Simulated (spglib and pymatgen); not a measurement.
# Cs2TlAsI6: one structure

```cif
data_As4Cs8I24Tl4
_chemical_formula_sum 'Cs8 Tl4 As4 I24'
_space_group_name_H-M_alt 'Fm-3m'
_space_group_IT_number 225
_space_group_name_Hall '-F 4 2 3'
_cell_length_a 12.41792
_cell_length_b 12.41792
_cell_length_c 12.41792
_cell_angle_alpha 90.000
_cell_angle_beta 90.000
_cell_angle_gamma 90.000
loop_
_atom_site_label
_atom_site_type_symbol
_atom_site_symmetry_multiplicity
_atom_site_Wyckoff_symbol
_atom_site_fract_x
_atom_site_fract_y
_atom_site_fract_z
_atom_site_occupancy
Cs1 Cs 8 c 0.25000 0.25000 0.25000 1
Tl1 Tl 4 b 0.50000 0.50000 0.50000 1
As1 As 4 a 0.00000 0.00000 0.00000 1
I1 I 24 e 0.00000 0.00000 0.23272 1
```

With the formal charges Cs +1, Tl +1, As +3, I -1, give the electrostatic site potentials and the Ewald energy per formula unit.

Ewald energy -64.58 eV per Cs2TlAsI6 (-6231 kJ/mol). Potentials: Cs (8c) -6.23 V, Tl (4b) -8.94 V, As (4a) -20.05 V, I (24e) 7.94 V (zero of potential: the cell average). This is the point-charge term alone, without repulsion, polarisation or covalency.

Structure: Materials Project mp-1112544, relaxed with DFT. Worked out with spglib and pymatgen to 0.01 Å.
